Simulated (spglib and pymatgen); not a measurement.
Space group P6₃/mcm (No. 193); a = b = 8.584 Å, c = 5.854 Å, α = β = 90.00°, γ = 120.00°

| atom | site | symmetry | x | y | z |
|---|---|---|---|---|---|
| Hf | 6g | m2m | 0.2532 | 0.2532 | 0.7500 |
| Hf | 4d | 3.2 | 0.3333 | 0.6667 | 0.0000 |
| Ni | 2b | -3.m | 0.0000 | 0.0000 | 0.0000 |
| Sn | 6g | m2m | 0.3932 | 0.3932 | 0.2500 |

Problem. Decompose the zone-centre vibrations into irreducible representations and say which are IR or Raman active.

Solution. Point group 6/mmm, 18 atoms in the primitive cell, 54 modes. Γ = 2A1g + 3A2g + B1g + 2B2g + 3E1g + 5E2g + 4A2u + 4B1u + 2B2u + 6E1u + 4E2u. Acoustic: A2u + E1u. IR active: 3A2u + 5E1u. Raman active: 2A1g + 3E1g + 5E2g. Silent: 3A2g + B1g + 2B2g + 4B1u + 2B2u + 4E2u. (Labels as in phonopy's character tables, standard setting.)

Coordinates from mp-1212523 of the Materials Project (computed, not measured). (spglib and pymatgen; tolerance 0.01 Å.)
